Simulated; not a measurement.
# Cu/C/Cu: predicting the current at a higher bias

Set-up. Plane waves with PAW datasets, PBE. The lower electrode is Cu (fcc 111), the upper Cu (fcc 111) and the barrier 4 atomic planes of C (diamond 111), 6.6 Å between the electrodes' last planes; the interfaces come from a short slab relaxed first (with D3(BJ) where the barrier is layered). Density and potential are solved under bias with the ions held; a positive bias raises the lower lead's Fermi level. The zero-bias conductance is G₀ = 6.46e14 S/m². The mesh check is the change of the current on every other mesh point.

Runs in hand:

| V (V) | J (ampere/m²) | J / G₀V | mesh check (%) | lead misfit (meV) |
| --- | --- | --- | --- | --- |
| −1.00 | −6.19e14 | 0.9580 | 2 | 63 |
| +1.00 | 6.19e14 | 0.9575 | 2 | 63 |

Task: Write J = G₀V (1 + aV + bV²), the first terms of a series in the bias, fix a and b from the two rows, and predict J at +2 V.

A: The odd part gives a = (0.9575 − 0.9580) / (2 × 1) = −0.000 V⁻¹, and the even part b = ((0.9575 + 0.9580) / 2 − 1) / 1² = −0.042 V⁻². At 2 V the bracket is 1 + (−0.001) + (−0.169) = 0.831, so J = 1.07e15 ampere/m².

Check: The run gave 9.49e14 ampere/m² (J / G₀V = 0.734), with a mesh check of 1 %. The prediction is 1.13 times that, too high by 13 %. A simple tunnel barrier gives b > 0; here it is negative.

Caveats: The interfaces are ideal, one cell wide, strained to a common net and relaxed from one registry with their symmetry kept. No spin-orbit coupling, phonons, disorder or image charges enter. The rows shown are chosen by tests on error estimates (under 100 to 120 %), lead steps (under 150 meV, though the program warns over 25), intact interfaces and, for fits, a steady trend in the rows shown; the data set holds 87 series of this kind, and not all pass.

Wall times in the study that this comes from, which may hold more runs than are used here (PBE, cutoff 420 eV), all on 4 threads of Arm Neoverse V2, shared host:

| run | formula | atoms | k-mesh | wall time |
| --- | --- | --- | --- | --- |
| cell relaxation | Cu | 3 | 18×18×5 | 7.8 s |
| relaxation of atoms | CuC | 16 | 12×12×1 | 56 s |
| SCF and current under bias | Cu11C2 | 26 | 12×12×1 | 27 min |
